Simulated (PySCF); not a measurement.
Gas-phase reaction: 2 SiCl₂F₂ + Cl₂ → 2 SiCl₃F + F₂

Energies from PySCF, thermal terms from the rigid-rotor harmonic-oscillator model, ideal gas at 1 bar. † marks an energy on the PBE0/def2-TZVP geometry and frequencies; other levels use their own. CCSD(T) freezes the core. 6-31G* has spherical d functions here. All species are closed-shell singlets. CCSD(T) isn't extrapolated to the basis-set limit; its ΔH°(298 K) is 411.2 kJ in def2-SVP and 464.9 kJ in def2-TZVPP. The harmonic model lacks anharmonicity and excited electronic states, which grow with temperature; levels with a mode under 35 cm⁻¹ are left out.

```csv
level,"ΔE electronic, kJ","ΔH°(298 K), kJ","ΔS°(298 K), J/K","ΔG°(1600 K), kJ"
CCSD(T)/def2-SVP†,413,411,-4,414
CCSD(T)/def2-TZVPP†,467,465,-4,467
HF/6-31G*,491,489,-5,494
M06-2X/def2-TZVP†,493,491,-4,493
PBE/def2-SVP,393,391,-5,395
PBE0/def2-QZVP†,467,465,-4,467
PBE0/def2-SVP†,404,402,-4,405
r2SCAN/def2-TZVP†,457,455,-4,457
ωB97M-V/def2-TZVP†,462,460,-4,463
```
ΔH° is lowest at PBE/def2-SVP and highest at M06-2X/def2-TZVP†. No reference value is set beside these.
